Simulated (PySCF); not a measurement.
Gas-phase reaction: 4 MgH + C3H8 ⇌ 4 MgH2 + C3H4 (cyclic)

Computed with PySCF and rigid-rotor harmonic-oscillator thermochemistry at 1 bar. † marks an energy on the PBE0/def2-TZVP geometry and frequencies; other levels use their own. 6-31G* has spherical d functions here. Open shells (unrestricted): MgH (multiplicity 2); the rest are closed-shell singlets. B3LYP is the form with VWN-RPA correlation. MgH2: computed as isolated molecules; such fragments, hydroxides, amides, oligomers or adducts are transient or little studied in the gas.

| level | ΔH°(298 K), kJ |
|---|---|
| B3LYP/6-31G* | ? |
| BLYP/def2-TZVP† | 75 |
| HF/def2-TZVP† | ? |
| PBE0/def2-SVP† | 128 |
| PBE0/def2-TZVP | ? |
| r2SCAN/def2-TZVP† | 128 |
| ωB97X-V/def2-TZVP† | 60 |

Problem. Fill in the missing entries.

Solution. 
- B3LYP/6-31G*, ΔH°(298 K), kJ: 112
- HF/def2-TZVP†, ΔH°(298 K), kJ: 236
- PBE0/def2-TZVP, ΔH°(298 K), kJ: 135
